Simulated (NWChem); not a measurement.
C₂H₇FSi; SMILES C[SiH2]CF

```xyz
11

C     -1.0270     1.5349     0.1416
Si     0.6146     0.6629    -0.1724
C      0.4712    -1.1534     0.4134
F     -0.6154    -1.7463    -0.2410
H     -1.2237     1.6350     1.2281
H     -1.0488     2.5464    -0.3102
H     -1.8466     0.9346    -0.3026
H      0.9383     0.6613    -1.6426
H      1.7520     1.3159     0.5735
H      0.3043    -1.2090     1.5144
H      1.3941    -1.7370     0.1928
```
Atoms are numbered in this order, from 1.

All runs: NWChem. Medium grid unless said otherwise, to which SCAN and Minnesota functionals are sensitive. The geometry was optimised at PBE-D3(BJ)/def2-SVP. B3LYP is NWChem's, with the RPA form of VWN correlation. Total energies of different functionals are on different scales.

| level | energy (Ha) | highest occupied level (eV) | orbital gap (eV) | dipole (D) |
|---|---|---|---|---|
| B3LYP/def2-SVP | -469.5470 | -8.07 | 9.16 | 1.39 |
| PBE/def2-SVP | -469.1556 | -6.75 | 7.17 | 1.24 |
| B3PW91/def2-SVP | -469.4331 | -8.09 | ? | 1.41 |
| CAM-B3LYP/def2-SVP | -469.4516 | -9.72 | 12.08 | 1.45 |
| LC-wPBE (HJS exchange hole, range parameter 0.4 per bohr)/def2-SVP | -469.2996 | -11.08 | 14.69 | 1.47 |
| HCTH/407/def2-SVP | -469.5415 | -6.99 | 7.30 | 1.29 |
| BP86/def2-SVP | -469.5449 | -6.86 | 7.24 | 1.26 |
| MN15/def2-SVP | -469.1738 | -9.06 | 10.95 | 1.43 |
| MN15-L/def2-SVP | -469.2436 | -7.43 | 8.16 | 1.40 |
| LRC-wPBEh/def2-SVP | -469.2382 | -10.19 | 13.21 | 1.43 |

Question: Complete the blanks.

Answer: 
- B3PW91/def2-SVP, orbital gap (eV): 9.29
